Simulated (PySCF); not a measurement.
Gas-phase reaction: 2 WO₂Cl₂ + 3 O₂ = W₂O₆ + 4 ClO

Energies from PySCF (xtb for GFN2), thermal terms from the rigid-rotor harmonic-oscillator model, ideal gas at 1 bar. † marks an energy on the PBE0/def2-TZVP geometry and frequencies; other levels use their own. Open shells (unrestricted): O₂ (multiplicity 3), ClO (multiplicity 2); the rest are closed-shell singlets. GFN2 has no spin-polarisation term. Spin-orbit splitting is ignored; it lowers the true energy and changes the entropy of ClO. W: scalar-relativistic def2 core potential, no spin-orbit coupling. W₂O₆: computed as isolated molecules; such fragments, hydroxides, amides, oligomers or adducts are transient or little studied in the gas.

```csv
level,"ΔH°(298 K), kJ"
GFN2-xTB,?
PBE/def2-SVP,?
PBE0/def2-QZVP†,557
PBE0/def2-TZVP,?
LDA/def2-TZVP†,527
ωB97M-V/def2-TZVP†,550
ωB97X-V/def2-TZVP†,577
```

Question: Fill in the missing entries.

Answer: 
- GFN2-xTB, ΔH°(298 K), kJ: 146
- PBE/def2-SVP, ΔH°(298 K), kJ: 704
- PBE0/def2-TZVP, ΔH°(298 K), kJ: 582
